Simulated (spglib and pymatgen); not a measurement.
Space group R3c, hexagonal axes (No. 161); a = b = 8.8471 Å, c = 22.7127 Å, α = β = 90.00°, γ = 120.00°

| atom | site | symmetry | x | y | z |
|---|---|---|---|---|---|
| Mg | 6a | 3. | 0.0000 | 0.0000 | 0.1462 |
| Zr | 6a | 3. | 0.0000 | 0.0000 | 0.3554 |
| S | 18b | 1 | 0.3733 | 0.0466 | 0.0821 |
| O | 18b | 1 | 0.1795 | 0.2086 | 0.1973 |
| O | 18b | 1 | 0.2100 | 0.1787 | 0.3024 |
| O | 18b | 1 | 0.2010 | 0.0235 | 0.0925 |
| O | 18b | 1 | 0.0257 | 0.2035 | 0.4085 |

Problem. List the strongest reflections for Cu Kα radiation (λ = 1.54184 Å).

Solution. Simulated powder pattern, Cu Kα, λ = 1.54184 Å (kinematic, ideal powder, no thermal factors, no anomalous dispersion; the 30 strongest lines at most, above 1 %, up to 2θ = 90°):

```tsv
2θ (°)	I/Imax (%)	hkl
13.94	68	(0 1 -1 2)
19.46	44	(1 0 -1 4)
20.07	14	(1 1 -2 0)
23.29	100	(1 1 -2 3)
23.50	7.2	(0006)
24.52	9.6	(2 0 -2 2)
28.10	37	(0 2 -2 4)
31.10	40	(1 1 -2 6)
31.13	11	(2 1 -3 1)
31.89	8.6	(1 2 -3 2)
34.78	10	(2 1 -3 4)
35.14	15	(3 0 -3 0)
41.18	5.3	(1 1 -2 9)
42.71	4.4	(0 3 -3 6)+(3 0 -3 6)
43.32	5.7	(3 1 -4 2)
44.70	9.2	(1 2 -3 8)
45.58	7.6	(1 3 -4 4)
46.48	4.7	(0 2 -2 10)
47.62	14	(2 2 -4 6)
48.18	5.1	(0 4 -4 2)
51.11	16	(2 1 -3 10)
51.40	5.0	(1 3 -4 7)
53.89	5.8	(3 1 -4 8)
54.66	8.2	(3 2 -5 4)
54.92	12	(4 1 -5 0)
59.58	8.4	(1 3 -4 10)
60.54	5.9	(4 1 -5 6)+(1 4 -5 6)
62.13	4.3	(2 0 -2 14)
70.40	6.7	(5 1 -6 4)
88.83	5.2	(4 3 -7 10)
```

Structure: Materials Project mp-2713981, relaxed with DFT. By spglib and pymatgen, symprec 0.01 Å.
